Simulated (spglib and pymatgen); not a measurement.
Space group Pnma (No. 62); a = 9.9843 Å, b = 3.5724 Å, c = 9.9715 Å, α = 90.00°, β = 90.00°, γ = 90.00°

```csv
atom,site,symmetry,x,y,z
V,4c,.m.,0.1252,0.7500,0.0154
V,4c,.m.,0.0704,0.2500,0.6048
O,4c,.m.,0.0039,0.7500,0.2534
O,4c,.m.,0.4366,0.2500,0.0433
O,4c,.m.,0.0709,0.2500,0.0355
O,4c,.m.,0.2902,0.2500,0.3801
O,4c,.m.,0.2441,0.2500,0.6398
```

### Question
Generate every atomic position in the conventional cell.

### Answer
28 atoms, in fractional coordinates:

```json
[
 {"atom": "V", "x": "0.1252", "y": "0.7500", "z": "0.0154"},
 {"atom": "V", "x": "0.3748", "y": "0.2500", "z": "0.5154"},
 {"atom": "V", "x": "0.6252", "y": "0.7500", "z": "0.4846"},
 {"atom": "V", "x": "0.8748", "y": "0.2500", "z": "0.9846"},
 {"atom": "V", "x": "0.0704", "y": "0.2500", "z": "0.6048"},
 {"atom": "V", "x": "0.4296", "y": "0.7500", "z": "0.1048"},
 {"atom": "V", "x": "0.5704", "y": "0.2500", "z": "0.8952"},
 {"atom": "V", "x": "0.9296", "y": "0.7500", "z": "0.3952"},
 {"atom": "O", "x": "0.0039", "y": "0.7500", "z": "0.2534"},
 {"atom": "O", "x": "0.4961", "y": "0.2500", "z": "0.7534"},
 {"atom": "O", "x": "0.5039", "y": "0.7500", "z": "0.2466"},
 {"atom": "O", "x": "0.9961", "y": "0.2500", "z": "0.7466"},
 {"atom": "O", "x": "0.0634", "y": "0.7500", "z": "0.5433"},
 {"atom": "O", "x": "0.4366", "y": "0.2500", "z": "0.0433"},
 {"atom": "O", "x": "0.5634", "y": "0.7500", "z": "0.9567"},
 {"atom": "O", "x": "0.9366", "y": "0.2500", "z": "0.4567"},
 {"atom": "O", "x": "0.0709", "y": "0.2500", "z": "0.0355"},
 {"atom": "O", "x": "0.4291", "y": "0.7500", "z": "0.5355"},
 {"atom": "O", "x": "0.5709", "y": "0.2500", "z": "0.4645"},
 {"atom": "O", "x": "0.9291", "y": "0.7500", "z": "0.9645"},
 {"atom": "O", "x": "0.2098", "y": "0.7500", "z": "0.8801"},
 {"atom": "O", "x": "0.2902", "y": "0.2500", "z": "0.3801"},
 {"atom": "O", "x": "0.7098", "y": "0.7500", "z": "0.6199"},
 {"atom": "O", "x": "0.7902", "y": "0.2500", "z": "0.1199"},
 {"atom": "O", "x": "0.2441", "y": "0.2500", "z": "0.6398"},
 {"atom": "O", "x": "0.2559", "y": "0.7500", "z": "0.1398"},
 {"atom": "O", "x": "0.7441", "y": "0.2500", "z": "0.8602"},
 {"atom": "O", "x": "0.7559", "y": "0.7500", "z": "0.3602"}
]
```

The structure is the DFT-relaxed one (GGA, GGA+U or r2SCAN) of Materials Project entry mp-25288. (spglib and pymatgen; tolerance 0.01 Å.)
